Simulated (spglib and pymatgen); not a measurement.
The cell below is in an arbitrary setting: basis, origin, orientation and order of atoms are not standard.

```yaml
crystal:
  lattice:
    - [0.00000, 0.00000, 12.52253]
    - [0.00000, -4.96375, 4.17418]
    - [4.29873, 2.48187, 4.17418]
  atoms:
    - { symbol: Fe, position: [0.30656, 0.47975, 0.51364] }
    - { symbol: Fe, position: [0.49389, 0.97470, 0.51364] }
    - { symbol: Fe, position: [0.15275, 0.68624, 0.29705] }
    - { symbol: Fe, position: [0.86429, 0.55161, 0.29705] }
    - { symbol: Fe, position: [0.81161, 0.97470, 0.50354] }
    - { symbol: Fe, position: [0.99894, 0.46965, 0.50354] }
    - { symbol: Fe, position: [0.15275, 0.47470, 0.00859] }
    - { symbol: Fe, position: [0.44120, 0.39779, 0.72014] }
    - { symbol: Fe, position: [0.44120, 0.68624, 0.43168] }
    - { symbol: Fe, position: [0.24886, 0.97470, 0.00859] }
    - { symbol: Fe, position: [0.86429, 0.26315, 0.58550] }
    - { symbol: Fe, position: [0.05664, 0.97470, 0.00859] }
    - { symbol: Fe, position: [0.65275, 0.47470, 0.50859] }
    - { symbol: Fe, position: [0.81161, 0.46965, 0.00859] }
    - { symbol: Fe, position: [0.49389, 0.47975, 0.00859] }
    - { symbol: Fe, position: [0.15275, 0.97470, 0.50859] }
    - { symbol: Fe, position: [0.15275, 0.26315, 0.72014] }
    - { symbol: Pr, position: [0.49378, 0.97470, 0.00859] }
    - { symbol: Pr, position: [0.81172, 0.97470, 0.00859] }
```

Q: Reduce this cell to its standard setting and name the space group.

A: Trigonal, point group -3m, Pearson symbol hR19; the primitive cell holds 19 atoms. Sites, in one of the equivalent choices of origin:

Space group R-3m, hexagonal axes (No. 166); a = 8.597 Å, b = 8.597 Å, c = 12.523 Å, α = 90.00°, β = 90.00°, γ = 120.00°

```json
[
 {"atom": "Pr", "site": "6c", "symmetry": "3m", "x": "0.0000", "y": "0.0000", "z": "0.3410"},
 {"atom": "Fe", "site": "18h", "symmetry": ".m", "x": "0.5017", "y": "0.0034", "z": "0.1572"},
 {"atom": "Fe", "site": "6c", "symmetry": "3m", "x": "0.0000", "y": "0.0000", "z": "0.0961"},
 {"atom": "Fe", "site": "9d", "symmetry": ".2/m", "x": "0.5000", "y": "0.5000", "z": "0.5000"},
 {"atom": "Fe", "site": "18f", "symmetry": ".2", "x": "0.0000", "y": "0.2885", "z": "0.0000"}
]
```

The structure is the DFT-relaxed one (GGA, GGA+U or r2SCAN) of Materials Project entry mp-880. Analysis: spglib and pymatgen, 0.01 Å.
